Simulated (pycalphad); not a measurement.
**Phase fractions of Zr-4.953Sn (wt.%)**

CALPHAD calculation (pycalphad, COST 507 light-alloy database (1999)), 1 atm. The data set is of 1999 and partly superseded. Amounts are mole fractions of atoms.

| T (°C) | bcc | SNZR4 | hcp |
|---|---|---|---|
| 1027 | 1.000 | - | - |
| 952 | 0.427 | - | 0.573 |
| 852 | - | 0.016 | 0.984 |
| 777 | - | 0.083 | 0.917 |
| 702 | - | ? | ? |
| 627 | - | 0.161 | 0.839 |
| 552 | - | 0.178 | 0.822 |
| 477 | - | 0.187 | 0.813 |
| 402 | - | ? | ? |
| 327 | - | 0.192 | 0.808 |
| 252 | - | 0.192 | 0.808 |

### Question
Fill in the missing entries.

### Answer

- 702, SNZR4: 0.131
- 702, hcp: 0.869
- 402, SNZR4: 0.190
- 402, hcp: 0.810

Database names, with the compositions (at.%) that they take in these runs: SNZR4: Zr 80 Sn 20.
